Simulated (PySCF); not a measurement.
Gas-phase reaction: 3 WO₂Cl₂ + 6 Cl ⇌ 3 WOCl₄ + O₃

Computed with PySCF and rigid-rotor harmonic-oscillator thermochemistry at 1 bar. † marks an energy on the PBE0/def2-TZVP geometry and frequencies; other levels use their own. MP2 and CCSD(T) freeze the core. Open shells (unrestricted): Cl (multiplicity 2); the rest are closed-shell singlets. Spin-orbit splitting is ignored; it lowers the true energy and changes the entropy of Cl. W: scalar-relativistic def2 core potential, no spin-orbit coupling. MP2 isn't extrapolated to the basis-set limit. CCSD(T) isn't extrapolated to the basis-set limit. Strong static correlation: O₃. Warning, large T1 diagnostic: O₃, WO₂Cl₂, WOCl₄ (CCSD(T)/def2-SVP†).

MP2/def2-SVP† gives ΔH°(298 K) = -327 kJ.

Problem. What do PBE0/def2-SVP†, PBE0/def2-TZVP, CCSD(T)/def2-SVP† give?

Solution. PBE0/def2-SVP†: -533 kJ; PBE0/def2-TZVP: -526 kJ; CCSD(T)/def2-SVP†: -299 kJ. For scale, ΔH°(298 K) is -327 kJ at this level, -512 kJ at ωB97M-V/def2-TZVP†, and runs from -1133 to 181 kJ over the 17 levels computed.
